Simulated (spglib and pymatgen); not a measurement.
# GdClO in P4/nmm

Space group P4/nmm, origin choice 1 (No. 129); a = 3.943 Å, b = 3.943 Å, c = 6.718 Å, α = 90.00°, β = 90.00°, γ = 90.00°

```tsv
atom	site	symmetry	x	y	z
Gd	2c	4mm	0.5000	0.0000	0.1712
Cl	2c	4mm	0.0000	0.5000	0.3713
O	2a	-4m2	0.0000	0.0000	0.0000
```

In the conventional cell, repeated periodically, the Gd atom at (0.5000, 0.0000, 0.1712) of the first cell is removed; no atom relaxes.

Q: Give the symmetry of the changed crystal and its independent sites.

A: Tetragonal, point group 4mm (order 8, from 16), Pearson symbol tP5. Sites in one of the equivalent settings:

Space group P4mm (No. 99); a = b = 3.9428 Å, c = 6.7180 Å, α = β = γ = 90.00°

```json
[
 {"atom": "Gd", "site": "1a", "symmetry": "4mm", "x": "0.0000", "y": "0.0000", "z": "0.8288"},
 {"atom": "Cl", "site": "1b", "symmetry": "4mm", "x": "0.5000", "y": "0.5000", "z": "0.6287"},
 {"atom": "Cl", "site": "1a", "symmetry": "4mm", "x": "0.0000", "y": "0.0000", "z": "0.3713"},
 {"atom": "O", "site": "2c", "symmetry": "2mm.", "x": "0.0000", "y": "0.5000", "z": "0.0000"}
]
```

The structure is the DFT-relaxed one (GGA, GGA+U or r2SCAN) of Materials Project entry mp-23050. By spglib and pymatgen, symprec 0.01 Å.
